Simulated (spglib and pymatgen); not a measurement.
```
TlHPd3
1.0
    4.09796     0.00000     0.00000
    0.00000     4.09796     0.00000
    0.00000     0.00000     4.09796
Tl H Pd
1 1 3
Direct
  0.00000   0.00000   0.00000
  0.50000   0.50000   0.50000
  0.00000   0.50000   0.50000
  0.50000   0.00000   0.50000
  0.50000   0.50000   0.00000
```

Problem. Give the reciprocal lattice vectors (with 2π) and the volume of the Brillouin zone.

Solution. rows in 1/Å:
```
1.5332  0.0000  0.0000
0.0000  1.5332  0.0000
0.0000  0.0000  1.5332
```

Zone volume 3.604 Å⁻³.

Problem. Reduce the Γ-centred 8×8×8 Monkhorst–Pack mesh by symmetry and time reversal: how many points are left?

Solution. 35 of 512.

Coordinates from mp-1068746 of the Materials Project (computed, not measured). Worked out with spglib and pymatgen to 0.01 Å.
